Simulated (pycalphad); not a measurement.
Computed with pycalphad from the COST 507 light-alloy database (1999), at 1 atm. These are 1990s assessments: newer ones move some temperatures and phases.

Question: How does the equilibrium phase assembly of Al-1.53Sn-0.79Zn (at.%) change on cooling from 1100 K to 360 K?

Answer: 
```json
[
 {"T (K)": "921.1", "phases above": "LIQUID", "phases below": "FCC_A1 + LIQUID"},
 {"T (K)": "496.9", "phases above": "FCC_A1 + LIQUID", "phases below": "BCT_A5 + FCC_A1 + LIQUID"},
 {"T (K)": "496.8", "phases above": "BCT_A5 + FCC_A1 + LIQUID", "phases below": "BCT_A5 + FCC_A1"}
]
```
Changes were sought between steps of 20 K, so a narrower field can be missed.

FCC_A1 is fcc; BCT_A5 is bct (Sn).
